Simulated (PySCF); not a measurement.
Gas-phase reaction: InH₂Cl + InCl₃ = 2 InCl₂ + H₂

Energies from PySCF (xtb for GFN2), thermal terms from the rigid-rotor harmonic-oscillator model, ideal gas at 1 bar. † marks an energy on the PBE0/def2-TZVP geometry and frequencies; other levels use their own. CCSD(T) freezes the core. Open shells (unrestricted): InCl₂ (multiplicity 2); the rest are closed-shell singlets. GFN2 has no spin-polarisation term. B3LYP is the form with VWN-RPA correlation. In: scalar-relativistic def2 core potential, no spin-orbit coupling. InH₂Cl, InCl₂: computed as isolated molecules; such fragments, hydroxides, amides, oligomers or adducts are transient or little studied in the gas. CCSD(T) isn't extrapolated to the basis-set limit.

```
level                ΔH°(298 K), kJ
-------------------  --------------
B3LYP/def2-TZVP†                [?]
CCSD(T)/def2-TZVPP†             121
GFN2-xTB                        [?]
HF/def2-TZVP†                    66
PBE/def2-TZVP†                   80
PBE0/def2-QZVP†                 100
PBE0/def2-SVP†                   99
PBE0/def2-TZVP                  100
LDA/def2-TZVP†                  [?]
ωB97M-V/def2-TZVP†              122
ωB97X-V/def2-TZVP†              [?]
```

Some entries are withheld; supply them.


- B3LYP/def2-TZVP†, ΔH°(298 K), kJ: 76
- GFN2-xTB, ΔH°(298 K), kJ: 32
- LDA/def2-TZVP†, ΔH°(298 K), kJ: 129
- ωB97X-V/def2-TZVP†, ΔH°(298 K), kJ: 133
